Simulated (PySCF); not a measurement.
Gas-phase reaction: Ga₂O + N₂ + 4 HCl = 2 GaCl₂NH₂ + O

Computed with PySCF and rigid-rotor harmonic-oscillator thermochemistry at 1 bar. † marks an energy on the PBE0/def2-TZVP geometry and frequencies; other levels use their own. CCSD(T) freezes the core. Open shells (unrestricted): O (multiplicity 3); the rest are closed-shell singlets. Spin-orbit splitting is ignored; it lowers the true energy and changes the entropy of O. Ga: all electrons, no relativistic terms. GaCl₂NH₂: computed as isolated molecules; such fragments, hydroxides, amides, oligomers or adducts are transient or little studied in the gas. CCSD(T) isn't extrapolated to the basis-set limit.

M06-2X/def2-TZVP† gives ΔH°(298 K) = -37 kJ.

What do LDA/def2-TZVP†, CCSD(T)/def2-TZVPP†, PBE0/def2-TZVP give?

LDA/def2-TZVP†: 11 kJ; CCSD(T)/def2-TZVPP†: 6 kJ; PBE0/def2-TZVP: -25 kJ. For scale, ΔH°(298 K) is -37 kJ at this level, 19 kJ at ωB97M-V/def2-TZVP†, and runs from -189 to 186 kJ over the 19 levels computed.
